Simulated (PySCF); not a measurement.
Gas-phase reaction: SnO + 4 ClO ⇌ SnCl₄ + 5 O

Computed with PySCF (xtb for GFN2) and rigid-rotor harmonic-oscillator thermochemistry at 1 bar. † marks an energy on the PBE0/def2-TZVP geometry and frequencies; other levels use their own. Open shells (unrestricted): ClO (multiplicity 2), O (multiplicity 3); the rest are closed-shell singlets. GFN2 has no spin-polarisation term. Spin-orbit splitting is ignored; it lowers the true energy and changes the entropy of ClO, O. B3LYP is the form with VWN-RPA correlation. Sn: scalar-relativistic def2 core potential, no spin-orbit coupling.

r2SCAN/def2-TZVP† gives ΔH°(298 K) = 380 kJ.

What do ωB97X-V/def2-TZVP†, GFN2-xTB, B3LYP/def2-TZVP† give?

ωB97X-V/def2-TZVP†: 311 kJ; GFN2-xTB: 2047 kJ; B3LYP/def2-TZVP†: 394 kJ. For scale, ΔH°(298 K) is 380 kJ at this level, 306 kJ at ωB97M-V/def2-TZVP†, and runs from 197 to 2047 kJ over the 13 levels computed.
